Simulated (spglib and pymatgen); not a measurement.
Space group P2/c (No. 13); a = 5.1063 Å, b = 5.9066 Å, c = 10.9837 Å, α = 90.00°, β = 113.04°, γ = 90.00°

| atom | site | symmetry | x | y | z |
|---|---|---|---|---|---|
| Li | 2f | 2 | 0.5000 | 0.2419 | 0.2500 |
| Dy | 2e | 2 | 0.0000 | 0.6852 | 0.2500 |
| W | 4g | 1 | 0.2353 | 0.1748 | 0.4858 |
| O | 4g | 1 | 0.2035 | 0.6256 | 0.1056 |
| O | 4g | 1 | 0.2694 | 0.3682 | 0.3628 |
| O | 4g | 1 | 0.1460 | 0.0779 | 0.1137 |
| O | 4g | 1 | 0.6442 | 0.1130 | 0.5961 |

**Question.** Describe the stacking of atomic layers parallel to (010) and the surface mesh of an ideal cut.

**Answer.** Surface mesh 5.106 Å × 10.140 Å, angle 94.6°, area 51.61 Å². The stacking repeats (up to a lateral shift) every 5.907 Å. Layers (atoms within 0.1 Å grouped), per mesh:

```csv
layer,height (Å),atoms,formal charge,gap to next (Å)
1,0.02,O4,-8,0.33
2,0.35,Dy,+3,0.43
3,0.78,Li,+1,0.40
4,1.18,W2,+12,0.37
5,1.54,O2,-4,0.21
6,1.75,O2,-4,0.92
7,2.67,O2,-4,0.21
8,2.88,O2,-4,0.37
9,3.24,W2,+12,0.40
10,3.64,Li,+1,0.43
11,4.07,Dy,+3,0.33
12,4.40,O4,-8,1.52
```

With formal charges Li +1, Dy +3, W +6, O -2: the layers are charged, but a repeat unit that starts at layer 7 has no dipole, Tasker type II (non-polar for that cut).

The structure is the DFT-relaxed one (GGA, GGA+U or r2SCAN) of Materials Project entry mp-1192153. (spglib and pymatgen; tolerance 0.01 Å.)
